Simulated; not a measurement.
Unnamed-code run on Sb (Fm-3m, 1 atom in the cell): self-consistent single point.

Computed with PBE (plane waves, PAW; the unnamed code).

```
Sb
1.0
    0.00000     2.39571     2.39571
    2.39571     0.00000     2.39571
    2.39571     2.39571     0.00000
Sb
1
Direct
  0.00000   0.00000   0.00000
```

Reference input (self-consistent single point, DFT, PBE, plane waves, default PAW files): basis.ecutwfc = 30.9 Ry; kpoints.mp_grid.grid = 10 10 10; hamiltonian.xc = pbe; hamiltonian.pseudopotentials = {kind: paw} (the program's default PAW files); scf.occupations.method = cold; scf.occupations.width = 0.0037 Ry. This run's input differs from it in these lines:

Input for the unnamed code:
```diff
@@ -11,3 +11,3 @@
 kpoints:
-  mp_grid: { grid: [10, 10, 10] }
+  mp_grid: { grid: [29, 29, 29] }
 hamiltonian:
```

The program printed (abridged):

```
SCF iter   1: F=—  HF=-6484.168460 eV  |F-HF|=—  |Δ(HF+E_count)|=         —  Δρ=7.06e-4  dr2=7.25e-5  ethr=1.77e-3  ⟨swp⟩=5.7  Hψ=48789  notcnv=0
all-band conjugate gradients solve this SCF's bands
preconditioner: auto → none
SCF iter   2: F=—  HF=-6484.168023 eV  |F-HF|=—  |Δ(HF+E_count)|=   4.37e-4  S|Δr|=    0.00e0  Δρ=5.34e-4  dr2=7.39e-5  ethr=4.83e-7  ⟨swp⟩=2.7  Hψ=19406  notcnv=0  defer=11
SCF iter   3: F=—  HF=-6484.168037 eV  |F-HF|=—  |Δ(HF+E_count)|=   1.42e-5  S|Δr|=    0.00e0  Δρ=2.65e-4  dr2=1.48e-5  ethr=4.83e-7  ⟨swp⟩=2.1  Hψ=12863  notcnv=0  defer=11
SCF iter   4: F=—  HF=-6484.168053 eV  |F-HF|=—  |Δ(HF+E_count)|=   1.56e-5  S|Δr|=    0.00e0  Δρ=6.76e-5  dr2=1.28e-6  ethr=9.87e-8  ⟨swp⟩=2.1  Hψ=11385  notcnv=0  defer=13
SCF iter   5: F=—  HF=-6484.168052 eV  |F-HF|=—  |Δ(HF+E_count)|=   8.81e-7  S|Δr|=    0.00e0  Δρ=1.84e-5  dr2=1.03e-7  ethr=8.53e-9  ⟨swp⟩=2.0  Hψ=12132  notcnv=0  defer=12
SCF iter   6: F=-6484.168052 eV  HF=-6484.168052 eV  |F-HF|=4.20e-9  |Δ(HF+E_count)|=   7.18e-8  S|Δr|=    0.00e0  Δρ=3.65e-6  dr2=2.57e-9  ethr=6.67e-10  ⟨swp⟩=6.7  Hψ=32453  notcnv=0
SCF 1 converged in 6 iterations: F = -6484.168052 eV  dr2 = 2.57e-9
Stability not checked (fill_not_monotonic)
Free energy (F): -6484.168052 eV
Internal energy: -6484.168018 eV  (E = F + TS)
E sigma→0 (E₀):  -6484.168040 eV
Entropy (-TS):   -0.000034 eV (-0.034 meV/atom)
Fermi energy:    11.366215 eV
--- Forces (eV/Å), atoms counted from 1 ---
  atom   1  Sb    -0.00000000    -0.00000000     0.00000000
--- Stress (GPa, compression-positive) ---
       -0.073433      -0.000000       0.000000
        0.000000      -0.073433       0.000000
        0.000000       0.000000      -0.073433
  P = ⅓ Tr σ = -0.0734 GPa (-0.734 kbar)
  The stress holds the Pulay correction. Without it, at fixed plane waves, as pw.x and ABINIT print it: P = -0.1106 GPa
```

The run converged in 6 iterations. Against the reference run the free energy falls by 1.7 meV/atom and the pressure goes from 0.05 to -0.07 GPa.

The starting cell was generated: these elements placed on a structure prototype, without a prior relaxation; it need not be a known phase or ordering of this composition. The unnamed code's pressure includes its estimate of the finite-basis (Pulay) stress.
